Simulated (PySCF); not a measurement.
Gas-phase reaction: TiCl₄ + HCl + H₂O₂ ⇌ TiCl₄.H₂O + HOCl

Method: PySCF energies (xtb for GFN2) plus ideal-gas RRHO corrections (1 bar). S°(298 K) at PBE0/def2-TZVP differs from the NASA 1993 table for H₂O₂ (-8 J/mol/K); whether the harmonic model or the table's entry is off was not settled. † marks an energy on the PBE0/def2-TZVP geometry and frequencies; other levels use their own. CCSD(T) freezes the core. All species are closed-shell singlets. No R ln 2 is added for the mirror-image form of H₂O₂. Adducts (TiCl₄.H₂O) have no counterpoise correction, and HF, PBE, BLYP, B3LYP and PBE0 lack dispersion. TiCl₄.H₂O: computed as isolated molecules; such fragments, hydroxides, amides, oligomers or adducts are transient or little studied in the gas. CCSD(T) isn't extrapolated to the basis-set limit. The harmonic model lacks anharmonicity and excited electronic states, which grow with temperature; levels with a mode under 35 cm⁻¹ are left out. Internal rotation in H₂O₂ is treated as a harmonic vibration of one conformer, which makes the entropy rough. Soft modes under 120 cm⁻¹ make the harmonic entropy rough for TiCl₄, TiCl₄.H₂O. Warning, large T1 diagnostic: TiCl₄, TiCl₄.H₂O (CCSD(T)/def2-SVP†). Warning, point group unlike the PBE0 one: H₂O₂ (GFN2-xTB).

ΔH° and ΔS° at 298 K: CCSD(T)/def2-SVP† -108 kJ, -104 J/K; GFN2-xTB -168 kJ, -100 J/K; HF/def2-TZVP† -100 kJ, -104 J/K; PBE0/def2-QZVP† -110 kJ, -104 J/K; r2SCAN/def2-TZVP† -115 kJ, -104 J/K.

### Question
With the heat capacities included, give log10 K (1 bar) at 600, 800, 1000, 1600, 2500 K from CCSD(T)/def2-SVP†, GFN2-xTB, HF/def2-TZVP†, PBE0/def2-QZVP†, r2SCAN/def2-TZVP†.

### Answer
```tsv
T (K)	CCSD(T)/def2-SVP†	GFN2-xTB	HF/def2-TZVP†	PBE0/def2-QZVP†	r2SCAN/def2-TZVP†
600	4.1	9.5	3.4	4.2	4.7
800	1.8	5.9	1.3	1.9	2.3
1000	0.5	3.8	0.1	0.6	0.8
1600	-1.4	0.8	-1.7	-1.4	-1.2
2500	-2.5	-1.0	-2.7	-2.5	-2.3
```
